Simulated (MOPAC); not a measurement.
Input file for MOPAC: AM1 on CH3FOPb (SMILES C[O][Pb][F]), a point of a torsion scan.

```
AM1 1SCF PRECISE CHARGE=0 THREADS=1
CH3FOPb

C     -1.06476515 1    -0.09110027 1     0.11184964 1
O      0.08575238 1     0.67591151 1     0.00500368 1
Pb     2.09508756 1     0.99785073 1    -0.16589499 1
F      3.08292383 1    -0.61989344 1     0.78525253 1
H     -1.48547129 1    -0.26714973 1    -0.88537820 1
H     -1.81072813 1     0.44492666 1     0.71081492 1
H     -0.86433385 1    -1.05853243 1     0.58562544 1
```

Program output:

```
*******************************************************************************
 **                                                                           **
 **                              MOPAC v23.2.5                                **
 **                                                                           **
 *******************************************************************************
 ** MOPAC's Digital Object Identifier: https://doi.org/10.5281/zenodo.6511958 **
 **                                                                           **
 ** Please cite the open-source release paper for use of this MOPAC version:  **
 ** J. E. Moussa and J. J. P. Stewart (2026)                                  **
 ** MOPAC: An open-source semiempirical molecular orbital program             **
 ** J. Open Source Softw., 11(119), 8025, https://doi.org/10.21105/joss.08025 **
 *******************************************************************************

                              AM1 CALCULATION RESULTS

 *******************************************************************************
 *  AM1        - The AM1 Hamiltonian to be used
 *
 *
 *
 *                 CHARGE ON SYSTEM = 0
 *
 *
 *
 *  PRECISE    - TIGHTER CRITERIA TO BE USED
 *  1SCF       - DO 1 SCF AND THEN STOP
 *  THREADS=1  - MULTI-THREADING NOT USED
 *  T=         - A TIME OF 172800.0 SECONDS REQUESTED
 *  DUMP=N     - RESTART FILE WRITTEN EVERY 7200.0 SECONDS REQUESTED
 *******************************************************************************
AM1 1SCF PRECISE CHARGE=0 THREADS=1
 CH3FOPb

   ATOM   CHEMICAL          X               Y               Z
  NUMBER   SYMBOL      (ANGSTROMS)     (ANGSTROMS)     (ANGSTROMS)

     1       C         -1.06476515  *  -0.09110027  *   0.11184964  *
     2       O          0.08575238  *   0.67591151  *   0.00500368  *
     3      Pb          2.09508756  *   0.99785073  *  -0.16589499  *
     4       F          3.08292383  *  -0.61989344  *   0.78525253  *
     5       H         -1.48547129  *  -0.26714973  *  -0.88537820  *
     6       H         -1.81072813  *   0.44492666  *   0.71081492  *
     7       H         -0.86433385  *  -1.05853243  *   0.58562544  *



          CARTESIAN COORDINATES

    NO.       ATOM           X           Y           Z

     1         C         -1.0648     -0.0911      0.1118
     2         O          0.0858      0.6759      0.0050
     3        Pb          2.0951      0.9979     -0.1659
     4         F          3.0829     -0.6199      0.7853
     5         H         -1.4855     -0.2671     -0.8854
     6         H         -1.8107      0.4449      0.7108
     7         H         -0.8643     -1.0585      0.5856

  H: (AM1): M.J.S. DEWAR ET AL, J. AM. CHEM. SOC. 107 3902-3909 (1985)
  C: (AM1): M.J.S. DEWAR ET AL, J. AM. CHEM. SOC. 107 3902-3909 (1985)
  O: (AM1): M.J.S. DEWAR ET AL, J. AM. CHEM. SOC. 107 3902-3909 (1985)
  F: (AM1): M.J.S. DEWAR AND E. G. ZOEBISCH, THEOCHEM, 180, 1 (1988).
 Pb: (AM1): J. J. P. STEWART, J. MOL. MOD., 10, 155-164 (2004)

           Empirical Formula: C H3 O Pb F  =     7 atoms



      MOLECULAR POINT GROUP   :   C1


      RHF CALCULATION, NO. OF DOUBLY OCCUPIED LEVELS = 12


 -------------------------------------------------------------------------------
 AM1 1SCF PRECISE CHARGE=0 THREADS=1
 CH3FOPb



     1SCF WAS SPECIFIED, SO BFGS WAS NOT USED
     SCF FIELD WAS ACHIEVED


                              AM1 CALCULATION
                                                       MOPAC v23.2.5 Linux




          FINAL HEAT OF FORMATION =        -84.55496 KCAL/MOL =    -353.77797 KJ/MOL


          COSMO AREA              =        119.64 SQUARE ANGSTROMS
          COSMO VOLUME            =        103.70 CUBIC ANGSTROMS

          IONIZATION POTENTIAL    =          9.720003 EV
          HOMO LUMO ENERGIES (EV) =         -9.720 -1.140
          NO. OF FILLED LEVELS    =         12
          MOLECULAR WEIGHT        =        257.2325         POINT GROUP:  C1

          MOLECULAR DIMENSIONS (Angstroms)

            Atom       Atom       Distance
            H     6    F     4     5.00871
            H     7   Pb     3     2.75372
            H     5    F     4     1.71527


          SCF CALCULATIONS        =          1





   ATOM   CHEMICAL          X               Y               Z
  NUMBER   SYMBOL      (ANGSTROMS)     (ANGSTROMS)     (ANGSTROMS)

     1       C         -1.06476515  *  -0.09110027  *   0.11184964  *
     2       O          0.08575238  *   0.67591151  *   0.00500368  *
     3      Pb          2.09508756  *   0.99785073  *  -0.16589499  *
     4       F          3.08292383  *  -0.61989344  *   0.78525253  *
     5       H         -1.48547129  *  -0.26714973  *  -0.88537820  *
     6       H         -1.81072813  *   0.44492666  *   0.71081492  *
     7       H         -0.86433385  *  -1.05853243  *   0.58562544  *

                             CARTESIAN COORDINATES

   1    C       -1.064765150    -0.091100270     0.111849640
   2    O        0.085752380     0.675911510     0.005003680
   3   Pb        2.095087560     0.997850730    -0.165894990
   4    F        3.082923830    -0.619893440     0.785252530
   5    H       -1.485471290    -0.267149730    -0.885378200
   6    H       -1.810728130     0.444926660     0.710814920
   7    H       -0.864333850    -1.058532430     0.585625440


           Empirical Formula: C H3 O Pb F  =     7 atoms



      MOLECULAR POINT GROUP   :   C1


                  EIGENVALUES
 -43.28538 -35.85126 -26.12428 -18.57344 -14.55033 -14.52258 -14.19449 -11.53258
 -11.49765 -10.78475  -9.86277  -9.72000  -1.14017  -0.30177   0.70803   5.32550
   5.34583   5.51495   6.72944


              NET ATOMIC CHARGES AND DIPOLE CONTRIBUTIONS

  ATOM NO.   TYPE          CHARGE      No. of ELECS.   s-Pop       p-Pop
    1          C           0.031215        3.9688     1.20564     2.76315
    2          O          -0.715081        6.7151     1.84085     4.87424
    3         Pb           1.209830        2.7902     1.92118     0.86899
    4          F          -0.611281        7.6113     1.90675     5.70453
    5          H           0.026005        0.9740     0.97400
    6          H           0.034121        0.9659     0.96588
    7          H           0.025190        0.9748     0.97481
 DIPOLE           X         Y         Z       TOTAL
 POINT-CHG.     2.082     5.195    -3.193     6.443
 HYBRID        -1.082    -1.908     0.938     2.385
 SUM            1.000     3.287    -2.255     4.110


          ATOMIC ORBITAL ELECTRON POPULATIONS

     Atom    s        px        py        pz
    1  C   1.20564   0.87527   0.92224   0.96564
    2  O   1.84085   1.39241   1.66485   1.81698
    3 Pb   1.92118   0.23107   0.34059   0.29733
    4  F   1.90675   1.89590   1.91716   1.89148
    5  H   0.97400
    6  H   0.96588
    7  H   0.97481

 **********************
 *                    *
 * JOB ENDED NORMALLY *
 *                    *
 **********************




 == MOPAC DONE ==
```

The run finished.

Cost: about 0.010 core-seconds (a rough figure).
